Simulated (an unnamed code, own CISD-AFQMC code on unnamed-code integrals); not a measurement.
OS, SMILES `O=S` (lower triplet) (charge 0, multiplicity 3). The linear singlet lies higher and needs more than one determinant, so no gap is given.

Cartesian coordinates (Å):
SMILES: S=O
```xyz
2

O      0.7450     0.0000     0.0000
S     -0.7450     0.0000     0.0000
```
Charge 0, spin multiplicity 3.

Frozen-core correlation energies in cc-pVDZ at a geometry from B3LYP-D3(BJ)/def2-TZVP, on an HF energy of -472.34800 Ha (<S^2> = 2.04). Wave-function levels are from the unnamed code, the walk from an own CISD-AFQMC code on the unnamed code integrals (time step 0.005/Ha, trial state from CCSD amplitudes, largest double 0.09).

```
level    correlation energy (mHa)
-------  ------------------------
MP2                        -292.5
CCSD                       -304.4
CCSD(T)                    -314.0
CCSDTQ                     -315.9
```

### Question
What correlation energy does phaseless AFQMC give, and where does it lie among these levels?

### Answer
-315.3 ± 0.4 mHa (one standard error). AFQMC minus each level: MP2 -22.8 mHa, CCSD -10.9 mHa, CCSD(T) -1.3 mHa, CCSDTQ +0.6 mHa.
